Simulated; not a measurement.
Bond stretch in SiH, doublet.

Levels: MRCISD+Q = FIC MRCISD+Q on CASSCF(5,5)/aug-cc-pVDZ, frozen core; FCI = full CI/aug-cc-pVDZ, frozen core; UKS-B3LYP = unrestricted B3LYP/aug-cc-pVDZ; ROMP2 = MP2 on ROHF/aug-cc-pVDZ, frozen core; NEVPT2 = SC NEVPT2 on CASSCF(5,5)/aug-cc-pVDZ, frozen core.

Energies are in kcal/mol, each relative to the lowest point of its own curve near equilibrium.

```
R / Å  MRCISD+Q   FCI  UKS-B3LYP  ROMP2  NEVPT2
-----  --------  ----  ---------  -----  ------
1.16       44.7  44.7       44.3   44.1    45.6
1.24       24.4  24.4       24.3   23.8    25.1
1.29       15.7  15.7       15.6   15.1    16.2
1.39        4.9   4.9        4.9    4.5     5.2
1.46        1.3   1.3        1.3    1.1     1.5
1.48        0.7   0.7        0.7    0.5     0.8
1.53        0.0   0.0        0.0    0.0     0.0
1.57        0.1   0.1        0.1    0.2     0.0
1.61        0.6   0.6        0.6    0.9     0.4
1.71        3.5   3.5        3.5    4.3     3.1
1.80        7.4   7.4        7.4    8.7     6.8
1.94       14.7  14.7       14.9   16.9    13.9
2.11       24.1  24.2       24.9   28.0    23.1
2.32       35.2  35.3       37.3   41.5    33.9
2.50       43.4  43.6       46.9   52.3    42.0
2.76       52.7  53.0       57.2   66.2    51.1
3.03       59.1  59.4       63.7   78.2    57.3
3.38       63.6  64.1       68.3      —    61.6
3.81       65.8  66.4       71.0      —    63.7
4.14       66.5  67.1       71.9      —    64.3
4.59       66.8  67.4       72.4      —    64.6
5.36       67.0  67.6       72.7      —    64.7
6.15       67.6  67.7       72.7      —    66.0
```

At the longest distance, 6.15 Å, UKS-B3LYP lies highest above its minimum (72.7 kcal/mol) and NEVPT2 lowest (66.0 kcal/mol).

A dash means that the run gave no value there, or that the column was ended at a point which the program doubted or which failed a test of continuity chosen for this set; such a test can also cut sound points.

The unrestricted determinant behind UKS-B3LYP is spin-contaminated at 2.76 to 6.15 Å (<S²> up to 1.8, against 0.75 for a pure doublet). The T1 diagnostic of CCSD on the restricted reference of ROMP2 exceeds 0.045 at 2.50 to 3.03 Å.
